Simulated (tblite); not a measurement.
H$_{5}$Si$_{2}$, charge -1, singlet, geometry from GFN2-xTB; GFN1-xTB run with tblite 0.6.0.

The tblite input:
```
$ tblite run mol.xyz --method gfn1 --charge -1 --spin 0 --efield 0,0,0.1 --json tblite.json --no-restart

# file mol.xyz
7

Si    -0.00976104     0.20719031     1.16555194
Si     0.00760232    -0.11378507    -1.03666789
H     -1.12804607    -0.64901443     1.68722910
H      1.12824422    -0.61446770     1.69998357
H      0.03093376    -1.29399949    -1.96731720
H     -1.16363399     0.60709433    -1.61871141
H      1.16272413     0.64271389    -1.60556086
```

What the program printed (banner, timings and long lists left out):

```
xTB calculator
 | screened Coulomb repulsion
 | Coulomb electrostatics
 |  * isotropic Klopman-Ohno-Mataga-Nishimoto electrostatics
 |  * onsite third-order electrostatics
 | DFT-D3(BJ) dispersion correction
 | Interactions (1)
 | [1] electric field

halogen bonding energy    0.0000000000000E+00 Eh
repulsion energy          5.2664434546043E-02 Eh
dispersion energy        -1.8786231760362E-03 Eh
interaction energy        0.0000000000000E+00 Eh
number of electrons       1.4000000000000E+01 e
integral cutoff           2.8146159136829E+01 bohr

------------------------------------------------------------
  cycle        total energy    energy error   density error
------------------------------------------------------------
      1     -6.585837883359  -6.6366237E+00   2.5643409E-01
      2     -6.594979285695  -9.1414023E-03   1.5032414E-01
      3     -6.611099647133  -1.6120361E-02   6.3436029E-02
      4     -6.620952580142  -9.8529330E-03   7.0267002E-02
      5     -6.600507647863   2.0444932E-02   5.8673816E-02
      6     -6.664113100808  -6.3605453E-02   4.7035779E-01
      7     -6.584867360547   7.9245740E-02   2.1573374E-01
      8     -6.584779228453   8.8132094E-05   2.2265974E-01
      9     -6.584564338981   2.1488947E-04   2.1944323E-01
     10     -6.618328343624  -3.3764005E-02   3.4684824E-01
     11     -6.588363603054   2.9964741E-02   1.3343020E-01
     12     -6.589782653244  -1.4190502E-03   8.2013443E-02
     13     -6.589452886909   3.2976634E-04   5.1044470E-02
     14     -6.587570421501   1.8824654E-03   4.6557374E-02
     15     -6.587390923342   1.7949816E-04   4.6008296E-02
     16     -6.584307518614   3.0834047E-03   3.4105788E-02
     17     -6.585444473565  -1.1369550E-03   2.7621178E-02
     18     -6.590422153151  -4.9776796E-03   3.4664501E-02
     19     -6.583919413914   6.5027392E-03   1.6559620E-02
     20     -6.582710894073   1.2085198E-03   9.0230224E-03
     21     -6.582344819021   3.6607505E-04   4.0441438E-03
     22     -6.582270583393   7.4235628E-05   1.8591278E-03
     23     -6.582249042570   2.1540824E-05   1.4017758E-04
     24     -6.582249893223  -8.5065352E-07   3.5708682E-04
     25     -6.582249053629   8.3959437E-07   5.5276371E-05
     26     -6.582249038215   1.5413237E-08   3.4061082E-05
     27     -6.582249038578  -3.6265035E-10   2.1103287E-05
     28     -6.582249038356   2.2219737E-10   4.5248773E-06
------------------------------------------------------------

electronic energy        -6.6330348497260E+00 Eh
total energy             -6.5822490383559E+00 Eh

Post processing:
 | Mayer-Wiberg bond orders

[Info] JSON dump of results written to 'tblite.json'
```
